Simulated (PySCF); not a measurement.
Gas-phase reaction: 5 InH + 4 HCl → 2 InCl2 + 3 InH3

Computed with PySCF (xtb for GFN2) and rigid-rotor harmonic-oscillator thermochemistry at 1 bar. † marks an energy on the PBE0/def2-TZVP geometry and frequencies; other levels use their own. MP2 freezes the core. Open shells (unrestricted): InCl2 (multiplicity 2); the rest are closed-shell singlets. GFN2 has no spin-polarisation term. B3LYP is the form with VWN-RPA correlation. In: scalar-relativistic def2 core potential, no spin-orbit coupling. InH, InCl2, InH3: computed as isolated molecules; such fragments, hydroxides, amides, oligomers or adducts are transient or little studied in the gas. MP2 isn't extrapolated to the basis-set limit; its ΔH°(298 K) is -386.7 kJ in def2-SVP and -316.4 kJ in def2-TZVPP. The harmonic model lacks anharmonicity and excited electronic states, which grow with temperature; levels with a mode under 35 cm⁻¹ are left out. Soft modes under 120 cm⁻¹ make the harmonic entropy rough for InCl2.

```csv
level,"ΔE electronic, kJ","ΔH°(298 K), kJ","ΔS°(298 K), J/K","ΔG°(800 K), kJ"
B3LYP/def2-TZVP†,-272,-265,-470,111
GFN2-xTB,-189,-177,-458,189
M06-2X/def2-TZVP†,-393,-385,-470,-9
MP2/def2-TZVPP†,-324,-316,-470,59
PBE/def2-SVP,-337,-331,-466,41
PBE/def2-TZVP†,-324,-317,-470,59
PBE0/def2-TZVP,-364,-357,-470,19
LDA/def2-TZVP†,-441,-433,-470,-58
ωB97M-V/def2-TZVP†,-375,-367,-470,8
ωB97X-V/def2-TZVP†,-405,-398,-470,-22
```
ΔH° is lowest at LDA/def2-TZVP† and highest at GFN2-xTB. No reference value is set beside these.
